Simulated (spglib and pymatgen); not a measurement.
An unreduced description of a crystal follows.

```
ZnP4
1.0
    0.00000     5.04591     0.00000
   -5.04591     0.00000    14.63367
    5.04591     0.00000     0.00000
P Zn
16 4
Direct
  0.04973   0.21898   0.70269
  0.15378   0.96898   0.70898
  0.89749   0.71898   0.56303
  0.57206   0.79511   0.44683
  0.79344   0.46898   0.05674
  0.54973   0.37088   0.71493
  0.07206   0.79475   0.97079
  0.98577   0.54511   0.80744
  0.96145   0.04511   0.11054
  0.65378   0.62088   0.70864
  0.46145   0.54475   0.30708
  0.29344   0.12088   0.36088
  0.37516   0.29511   0.97115
  0.39749   0.87088   0.85459
  0.48577   0.04475   0.61018
  0.87516   0.29475   0.44647
  0.17163   0.41993   0.38579
  0.27559   0.66993   0.13579
  0.67163   0.16993   0.03183
  0.77559   0.91993   0.28183
```

What is the symmetry of this crystal? Give space group, standard cell and sites.

Tetragonal, point group 422, Pearson symbol tP20; the primitive cell holds 20 atoms. Sites, in one of the equivalent choices of origin:

Space group P4₁2₁2 (No. 92); a = 5.046 Å, b = 5.046 Å, c = 14.634 Å, α = 90.00°, β = 90.00°, γ = 90.00°

```csv
atom,site,symmetry,x,y,z
Zn,4a,..2,0.1980,0.1980,0.0000
P,8b,1,0.6802,0.0761,0.2010
P,8b,1,0.4878,0.4016,0.1248
```

Coordinates from mp-14587 of the Materials Project (computed, not measured). By spglib and pymatgen, symprec 0.01 Å.
